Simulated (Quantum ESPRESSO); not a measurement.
**Habitual settings against a tight run: LiNbF6 (P1, 8 atoms in the cell)**

Self-consistent single point.

```
CELL_PARAMETERS angstrom
      2.55732     1.47647     4.55700
     -2.55732     1.47647     4.55700
      0.00000    -2.95293     4.55700
ATOMIC_POSITIONS crystal
  Li 0.49790 0.50412 0.49765
  Nb 0.99653 0.00046 0.00381
  F  0.13008 0.75352 0.36098
  F  0.87268 0.24879 0.64015
  F  0.34991 0.13518 0.75593
  F  0.64138 0.86579 0.25072
  F  0.75884 0.36279 0.12455
  F  0.25267 0.62935 0.86621
```

Level of theory: LDA (PZ), GBRV 1.5 ultrasoft (LDA) pseudopotentials (plane waves; Quantum ESPRESSO).

Base settings: ecutwfc = 40 Ry; ecutrho = 320 Ry; occupations = fixed; potentials = {Li: li_lda_v1.4.uspp.F.UPF, Nb: nb_lda_v1.uspp.F.UPF, F: f_lda_v1.4.uspp.F.UPF}; K_POINTS = automatic 5 5 5 0 0 0; nbnd = 31; conv_thr = 1e-09 Ry.

Tight run (finer mesh or higher cutoff; not a proven limit): ecutwfc: 40 Ry → 56 Ry; ecutrho: 320 Ry → 448 Ry; conv_thr: 1e-09 Ry → 7.3e-11 Ry; K_POINTS: automatic 5 5 5 0 0 0 → automatic 7 7 7 0 0 0. It gave top of the valence band (on the code's own zero) 0.09 eV; gap on the k-point mesh 5.18 eV; pressure -6.16 GPa; largest force (vector length) 1.685 eV/Å.

Quick runs, as changes from the base:
- A: the base itself
- B: ecutwfc: 40 Ry → 24 Ry; ecutrho: 320 Ry → 192 Ry; K_POINTS: automatic 5 5 5 0 0 0 → automatic 6 6 6 0 0 0
- C: ecutwfc: 40 Ry → 20 Ry; ecutrho: 320 Ry → 160 Ry; K_POINTS: automatic 5 5 5 0 0 0 → automatic 4 4 4 0 0 0
- D: ecutwfc: 40 Ry → 24 Ry; ecutrho: 320 Ry → 192 Ry; occupations: fixed → smearing; nbnd: 31 → default; conv_thr: 1e-09 Ry → 7.3e-06 Ry; K_POINTS: automatic 5 5 5 0 0 0 → automatic 1 1 1 0 0 0; smearing: default → gauss; degauss: default → 0.0147 Ry
- E: K_POINTS: automatic 5 5 5 0 0 0 → automatic 4 4 4 0 0 0

Dashes: pressure of D, not trusted under this conv_thr with d or f elements; gap of D, left out as unsure on this mesh or at this smearing; time of D, under 30 s.

Gaps are read on each run's own mesh, which may miss the band edges.

The count of work is k-points × plane waves × bands × iterations; it is no time. Core times come from one kind of shared machine and are given to one figure; runs under 30 s give none.

The starting cell comes from a database of computed structures (which also holds hypothetical and non-ambient phases and stackings), without a prior relaxation at this level. Its atoms were displaced at random from the sites of space group no. 148. In the base run, with a pressure of about -7 GPa the cell is away from its equilibrium volume at this level. In the base run, forces exceed 1 eV/Å.

```tsv
run	energy less tight (meV/atom)	pressure less tight (GPa)	largest miss in a force vector (eV/Å)	gap on the mesh less tight (eV)	count of work / tight	core time / tight (rough)
A	4.1	-0.46	0.001	0.006	0.19	0.3
B	1120.3	-64.66	0.208	-0.076	0.16	0.2
C	3377.2	-153.92	0.190	-0.033	0.036	0.04
D	1331.6	–	0.422	–	0.00095	–
E	4.1	-0.45	0.002	-0.006	0.12	0.2
```

Among the runs at the tight run's level, the energy misses run from 4.1 to 3377.2 meV/atom.

Left out of this page: 1 run of the series outside the window shown, repeating another row's setting, or not comparable.
